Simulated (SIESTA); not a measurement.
# How a calculation on LiAgF4 (C2/c, 12 atoms in the cell) responds to its settings

```
CELL_PARAMETERS angstrom
      5.40541    -2.90827     0.00000
      5.40541     2.90827     0.00000
     -1.86264     0.00000     4.48441
ATOMIC_POSITIONS crystal
  Li 0.82691 0.17309 0.75000
  Li 0.17309 0.82691 0.25000
  Ag 0.00000 0.50000 0.50000
  Ag 0.50000 0.00000 0.00000
  F  0.75935 0.49855 0.67040
  F  0.24065 0.50145 0.32960
  F  0.50145 0.24065 0.82960
  F  0.49855 0.75935 0.17040
  F  0.99412 0.78878 0.82808
  F  0.00588 0.21122 0.17192
  F  0.21122 0.00588 0.67192
  F  0.78878 0.99412 0.32808
```

Base run A: GGA PBEsol, numerical atomic orbitals TZP, PseudoDojo PBEsol standard norm-conserving potentials (rewritten from UPF to PSML) in SIESTA, self-consistent single point.

Its settings: XC.functional = GGA; XC.authors = PBEsol; potentials = PseudoDojo PBEsol standard; PAO.BasisSize = TZP; PAO.EnergyShift = 0.01 Ry; MeshCutoff = 350 Ry; kgrid.MonkhorstPack = 4 4 4; OccupationFunction = FD; ElectronicTemperature = 10 K; PAO.Polarization.NonPerturbative = true; MaxSCFIterations = 150; SCF.Mixer.Method = Pulay; SCF.Mixer.Weight = 0.2; SCF.Mixer.History = 8; SCF.DM.Tolerance = 1.0E-04.

The starting cell comes from a database of computed structures (which also holds hypothetical and non-ambient phases and stackings), without a prior relaxation at this level. Values carry the incompleteness of an atom-centred basis.

ΔF is the free energy per atom less that of run A. 

Run A gave: pressure (GPa) -0.14; largest force (eV/Å) 0.504; gap on the mesh (eV) 1.198.

Runs:
- B: PAO.EnergyShift = 0.0005 Ry
- C: PAO.EnergyShift = 0.001 Ry
- D: PAO.EnergyShift = 0.002 Ry
- E: PAO.EnergyShift = 0.005 Ry
- F: PAO.EnergyShift = 0.02 Ry
- G: PAO.EnergyShift = 0.05 Ry

Question: What does run D change against A?

Answer: The free energy drops by 221 meV/atom, the pressure goes from -0.14 to 3.38 GPa, the largest force goes from 0.504 to 0.519 eV/Å and the gap on the mesh hardly changes (1.198 to 1.194 eV).

Question: What does run E change against A?

Answer: The free energy falls by 144 meV/atom, the pressure goes from -0.14 to 2.81 GPa, the largest force goes from 0.504 to 0.530 eV/Å and the gap on the mesh hardly changes (1.198 to 1.192 eV).

```
run  ΔF (meV/atom)  pressure (GPa)  largest force (eV/Å)  gap on the mesh (eV)
---  -------------  --------------  --------------------  --------------------
A             0.00           -0.14                 0.504                 1.198
B           -262.9            4.06                 0.583                 1.190
C           -249.7            3.83                 0.554                 1.194
D           -220.7            3.38                 0.519                 1.194
E           -144.2            2.81                 0.530                 1.192
F            417.2           -8.12                 0.245                 1.218
G           2388.8          -38.34                 1.319                 1.216
```
